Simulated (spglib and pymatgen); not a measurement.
**La6Mg23P in Fm-3m**

```cif
data_La24Mg92P4
_chemical_formula_sum 'La24 Mg92 P4'
_space_group_name_H-M_alt 'Fm-3m'
_space_group_IT_number 225
_space_group_name_Hall '-F 4 2 3'
_cell_length_a 14.61144
_cell_length_b 14.61144
_cell_length_c 14.61144
_cell_angle_alpha 90.000
_cell_angle_beta 90.000
_cell_angle_gamma 90.000
loop_
_atom_site_label
_atom_site_type_symbol
_atom_site_symmetry_multiplicity
_atom_site_Wyckoff_symbol
_atom_site_fract_x
_atom_site_fract_y
_atom_site_fract_z
_atom_site_occupancy
La1 La 24 e 0.00000 0.00000 0.20269 1
Mg1 Mg 32 f 0.17296 0.17296 0.17296 1
Mg2 Mg 32 f 0.37923 0.37923 0.37923 1
Mg3 Mg 24 d 0.00000 0.25000 0.25000 1
Mg4 Mg 4 b 0.50000 0.50000 0.50000 1
P1 P 4 a 0.00000 0.00000 0.00000 1
```

Task: Do the factor-group analysis of the Γ-point phonons.

Result: Point group m-3m, 30 atoms in the primitive cell, 90 modes. Γ = 3A1g + 3Eg + 3T1g + 5T2g + 3A2u + 3Eu + 11T1u + 5T2u. Acoustic: T1u. IR active: 10T1u. Raman active: 3A1g + 3Eg + 5T2g. Silent: 3T1g + 3A2u + 3Eu + 5T2u. (Labels as in phonopy's character tables, standard setting.)

The structure is the DFT-relaxed one (GGA, GGA+U or r2SCAN) of Materials Project entry mp-1192616. By spglib and pymatgen, symprec 0.01 Å.
